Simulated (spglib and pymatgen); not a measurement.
```
Cs2Sb
1.0
   16.34291     0.00000     0.00000
    0.00000     6.44204     0.00000
    0.00000     0.00000    11.28236
Cs Sb
16 8
Cartesian
 12.16158   1.61051   2.94312
  4.18133   4.83153   8.33924
 12.35279   4.83153   8.58430
  3.99012   1.61051   2.69806
 11.58255   4.83153   1.06111
  4.76036   1.61051  10.22125
 12.93182   1.61051   6.70229
  3.41109   4.83153   4.58007
 15.40058   4.83153   0.97299
  0.94233   1.61051  10.30937
  9.11379   1.61051   6.61417
  7.22912   4.83153   4.66819
 16.20857   1.61051   3.76244
  0.13434   4.83153   7.51992
  8.30579   4.83153   9.40362
  8.03712   1.61051   1.87874
 10.70281   1.61051  10.26548
  5.64010   4.83153   1.01688
 13.81156   4.83153   4.62430
  2.53135   1.61051   6.65806
 10.89484   4.83153   4.92689
  5.44807   1.61051   6.35547
 13.61953   1.61051  10.56807
  2.72338   4.83153   0.71429
```

Q: Compute the reciprocal basis b1, b2, b3 (a_i·b_j = 2π δ_ij).

A: rows in 1/Å:
```
0.3845  0.0000  0.0000
0.0000  0.9753  0.0000
0.0000  0.0000  0.5569
```

Zone volume 0.2088 Å⁻³.

Q: Reduce the Γ-centred 3×7×4 Monkhorst–Pack mesh by symmetry and time reversal: how many points are left?

A: 24 of 84.

The structure is the DFT-relaxed one (GGA, GGA+U or r2SCAN) of Materials Project entry mp-1191118. Analysis: spglib and pymatgen, 0.01 Å.
